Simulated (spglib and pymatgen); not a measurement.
# CoSnH12(OF)6: one structure

Space group R-3, hexagonal axes (No. 148); a = b = 9.9351 Å, c = 10.0988 Å, α = β = 90.00°, γ = 120.00°

```
atom  site  symmetry       x       y       z
----  ----  --------  ------  ------  ------
Co      3b       -3.  0.0000  0.0000  0.5000
Sn      3a       -3.  0.0000  0.0000  0.0000
H      18f         1  0.0145  0.1823  0.2884
H      18f         1  0.1238  0.3812  0.0729
O      18f         1  0.1763  0.0014  0.3848
F      18f         1  0.0417  0.1818  0.1152
```

**Question.** List the spots of the zero-order Laue zone for the beam along [111].

**Answer.** one of each Friedel pair, out to 0.65 1/Å (kinematic intensities, thin crystal, no double diffraction; above 0.5 % of the strongest):

| hkl | g (1/Å) | d (Å) | I (%) |
|---|---|---|---|
| 0 1 -1 | 0.153 | 6.549 | 2.1 |
| 0 2 -2 | 0.305 | 3.275 | 26 |
| 3 -2 -1 | 0.323 | 3.095 | 18 |
| 3 -3 0 | 0.349 | 2.868 | 5.2 |
| 3 -1 -2 | 0.366 | 2.734 | 100 |
| 3 0 -3 | 0.458 | 2.183 | 7.2 |
| 3 -5 2 | 0.544 | 1.838 | 22 |
| 3 1 -4 | 0.577 | 1.734 | 59 |
| 0 4 -4 | 0.611 | 1.637 | 15 |
| 6 -4 -2 | 0.646 | 1.548 | 13 |

Coordinates from mp-24003 of the Materials Project (computed, not measured). Worked out with spglib and pymatgen to 0.01 Å.
